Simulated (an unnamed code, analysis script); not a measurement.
# Calculated records

```
MnS2 (Hauerite): E(q) by the generalised Bloch theorem
1.0
     6.09700    0.00000    0.00000
     0.00000    6.09700    0.00000
     0.00000    0.00000    6.09700
Mn S
4 8
Direct
  0.00000 0.00000 0.00000
  0.50000 0.00000 0.50000
  0.50000 0.50000 0.00000
  0.00000 0.50000 0.50000
  0.40120 0.40120 0.40120
  0.09880 0.59880 0.90120
  0.90120 0.09880 0.59880
  0.59880 0.90120 0.09880
  0.59880 0.59880 0.59880
  0.90120 0.40120 0.09880
  0.09880 0.90120 0.40120
  0.40120 0.09880 0.90120
# method: PBEsol with U = 4 eV on Mn d (ortho-atomic projectors), PAW set soft_1 (files made for PBE); spin spirals by the generalised Bloch theorem, no spin–orbit coupling (and 2 further levels or steps)
# program: the unnamed code and analysis script 1
# settings of one run: cutoff 420 eV, 4×4×4 k-mesh, Fermi-Dirac occupations, smearing width 0.05 eV, cone angle 90 °, directions locked on, wavevectors 5, starting moments 4.4 4.4 -4.4 -4.4 0 0 0 0 0 0 0 0 μB
# notes: In doubt: warnings of the run leave room for a lower electronic state (unnamed code), so energies may not be the lowest and differences between runs may mislead. The program’s warnings: symmetry auto disabled. No spin model is given, since this treatment keeps to cells with one magnetic atom. States with other phases between the sublattices can lie lower than any point of this path.
# lowest point of the path: q = (0, 0, 0.5), -1.99 meV a magnetic atom from q = 0
# highest point: 23.9 meV a magnetic atom
```

Measured cost of this study's runs, whether or not they are used above (unnamed code, MnS2, 12 atoms, cutoff 420 eV), all on 2 threads of Arm Neoverse V1, shared host:

| run | level | k-mesh | runs | wall time |
| --- | --- | --- | --- | --- |
| SCF | PBEsol+U, spin-polarised | 6×6×6 | 3 | 45 s to 2 min each |
| SCF, from a saved state | PBEsol+U, spin spiral | 4×4×4 | 5 | 6.1 to 8.7 min each |

Each time is that of one step. Some steps read the files of earlier runs, which need not all be listed here.

[Logs and program files are shortened in this print: banners, set-up blocks, solver, clock and traceback lines can be left out without a mark of their own.]

[Logs are printed without paths, hosts, clocks, repeated set-up lines and the standing remarks that a program may print on its own settings, such as how far it seeks lower states.]

[Hosts, paths, dates, database ids (printed as entryN), source tags and the programs' standing remarks are cut or masked in the printed files.]
